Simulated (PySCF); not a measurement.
Gas-phase reaction: 3 BF(OH)2 → BF3.H2O + 2 HBO2 + H2O

Method: PySCF energies plus ideal-gas RRHO corrections (1 bar). † marks an energy on the PBE0/def2-TZVP geometry and frequencies; other levels use their own. All species are closed-shell singlets. Adducts (BF3.H2O) have no counterpoise correction, and HF, PBE, BLYP, B3LYP and PBE0 lack dispersion. BF(OH)2, BF3.H2O: computed as isolated molecules; such fragments, hydroxides, amides, oligomers or adducts are transient or little studied in the gas.

M06-2X/def2-TZVP† gives ΔH°(298 K) = 430 kJ.

Problem. What do PBE/def2-TZVP†, HF/def2-TZVP†, PBE0/def2-TZVP give?

Solution. PBE/def2-TZVP†: 390 kJ; HF/def2-TZVP†: 450 kJ; PBE0/def2-TZVP: 424 kJ. For scale, ΔH°(298 K) is 430 kJ at this level, 413 kJ at ωB97M-V/def2-TZVP†, and runs from 260 to 450 kJ over the 19 levels computed.
